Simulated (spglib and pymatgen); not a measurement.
**LaMg$_{2}$ structure problem**

A powder of LaMg₂ is cubic.

Simulated powder pattern, Mo Kα, λ = 0.71073 Å (kinematic, ideal powder, no thermal factors, no anomalous dispersion; the 18 strongest lines at most, above 1 %, up to 2θ = 45°):

```json
[
 {"2θ (°)": "8.04", "I/Imax (%)": "50"},
 {"2θ (°)": "13.14", "I/Imax (%)": "92"},
 {"2θ (°)": "15.42", "I/Imax (%)": "100"},
 {"2θ (°)": "16.11", "I/Imax (%)": "5.5"},
 {"2θ (°)": "18.63", "I/Imax (%)": "7.1"},
 {"2θ (°)": "20.31", "I/Imax (%)": "16"},
 {"2θ (°)": "22.86", "I/Imax (%)": "42"},
 {"2θ (°)": "24.27", "I/Imax (%)": "38"},
 {"2θ (°)": "26.46", "I/Imax (%)": "26"},
 {"2θ (°)": "27.70", "I/Imax (%)": "13"},
 {"2θ (°)": "29.65", "I/Imax (%)": "20"},
 {"2θ (°)": "30.77", "I/Imax (%)": "14"},
 {"2θ (°)": "33.59", "I/Imax (%)": "7.4"},
 {"2θ (°)": "35.25", "I/Imax (%)": "23"},
 {"2θ (°)": "36.21", "I/Imax (%)": "24"},
 {"2θ (°)": "40.16", "I/Imax (%)": "11"},
 {"2θ (°)": "41.02", "I/Imax (%)": "12"},
 {"2θ (°)": "44.61", "I/Imax (%)": "5.3"}
]
```

What lattice and cell parameters give these lines?

With 1/d² = (h² + k² + l²)/a², the values of sin²θ stand in the ratios 3 : 8 : 11 : 12 : 16 : 19 : 24 : 27 : 32 : 35 : 40 : 43 : 51 : 56 : 59 : 72 : 75 : 88. Centring F, a = b = c = 8.784 Å, α = β = γ = 90.00°. Lines: 8.04° (111), 13.14° (220), 15.42° (311), 16.11° (222), 18.63° (400), 20.31° (331), 22.86° (422), 24.27° (511)+(333), 26.46° (440), 27.70° (531), 29.65° (620), 30.77° (533), 33.59° (711)+(551), 35.25° (642), 36.21° (731)+(553), 40.16° (822)+(660), 41.02° (751)+(555), 44.61° (664). The structure behind the pattern has space group Fd-3m, origin choice 1 (No. 227); the lines alone need not fix it.

The structure is the DFT-relaxed one (GGA, GGA+U or r2SCAN) of Materials Project entry mp-1909. (spglib and pymatgen; tolerance 0.01 Å.)
